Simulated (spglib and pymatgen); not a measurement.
# TaFeGe in Pnma

Space group Pnma (No. 62); a = 6.235 Å, b = 3.841 Å, c = 7.119 Å, α = β = γ = 90.00°

```json
[
 {"atom": "Ta", "site": "4c", "symmetry": ".m.", "x": "0.0159", "y": "0.2500", "z": "0.1886"},
 {"atom": "Fe", "site": "4c", "symmetry": ".m.", "x": "0.1489", "y": "0.2500", "z": "0.5615"},
 {"atom": "Ge", "site": "4c", "symmetry": ".m.", "x": "0.2267", "y": "0.7500", "z": "0.3820"}
]
```

Problem. Decompose the zone-centre vibrations into irreducible representations and say which are IR or Raman active.

Solution. Point group mmm, 12 atoms in the primitive cell, 36 modes. Γ = 6Ag + 3B1g + 6B2g + 3B3g + 3Au + 6B1u + 3B2u + 6B3u. Acoustic: B1u + B2u + B3u. IR active: 5B1u + 2B2u + 5B3u. Raman active: 6Ag + 3B1g + 6B2g + 3B3g. Silent: 3Au. (Labels as in phonopy's character tables, standard setting.)

Problem. Can this crystal be polar, piezoelectric or chiral, and how many independent tensor components has it?

Solution. 
- Point group = mmm
- Centre of inversion = yes
- Chiral (Sohncke) group = no
- Spontaneous polarisation = forbidden
- Dielectric tensor = 3 independent; non-zero ε11, ε22, ε33
- Piezoelectric tensor = all zero
- Elastic tensor = 9 independent; non-zero C11, C12, C13, C22, C23, C33, C44, C55, C66

(Cartesian frame: a along x, b in the xy plane; Voigt indices.)

The structure is the DFT-relaxed one (GGA, GGA+U or r2SCAN) of Materials Project entry mp-1103196. Worked out with spglib and pymatgen to 0.01 Å.
